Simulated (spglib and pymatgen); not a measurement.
Space group P6/mmm (No. 191); a = 8.9073 Å, b = 8.9073 Å, c = 4.0243 Å, α = 90.00°, β = 90.00°, γ = 120.00°

| atom | site | symmetry | x | y | z |
|---|---|---|---|---|---|
| Dy | 2c | -6m2 | 0.3333 | 0.6667 | 0.0000 |
| Dy | 1b | 6/mmm | 0.0000 | 0.0000 | 0.5000 |
| Ga | 6j | m2m | 0.0000 | 0.2931 | 0.0000 |
| Ga | 3g | mmm | 0.5000 | 0.5000 | 0.5000 |
| Ni | 6m | mm2 | 0.1827 | 0.3653 | 0.5000 |

### Question
List the spots of the zero-order Laue zone for the beam along [011].

### Answer
one of each Friedel pair, out to 0.65 1/Å (kinematic intensities, thin crystal, no double diffraction; above 0.5 % of the strongest):

| hkl | g (1/Å) | d (Å) | I (%) |
|---|---|---|---|
| 200 | 0.259 | 3.857 | 4.0 |
| 1 -1 1 | 0.280 | 3.568 | 10 |
| 0 1 -1 | 0.280 | 3.568 | 10 |
| 2 -1 1 | 0.335 | 2.986 | 6.4 |
| 1 1 -1 | 0.335 | 2.986 | 6.4 |
| 300 | 0.389 | 2.571 | 86 |
| 3 -1 1 | 0.424 | 2.361 | 45 |
| 2 1 -1 | 0.424 | 2.361 | 45 |
| 400 | 0.519 | 1.928 | 20 |
| 4 -1 1 | 0.529 | 1.889 | 0.7 |
| 3 1 -1 | 0.529 | 1.889 | 0.7 |
| 2 -2 2 | 0.561 | 1.784 | 1.4 |
| 0 2 -2 | 0.561 | 1.784 | 1.4 |
| 5 -1 1 | 0.644 | 1.553 | 5.2 |
| 4 1 -1 | 0.644 | 1.553 | 5.2 |
| 500 | 0.648 | 1.543 | 1.2 |

Structure: Materials Project mp-542992, relaxed with DFT. Worked out with spglib and pymatgen to 0.01 Å.
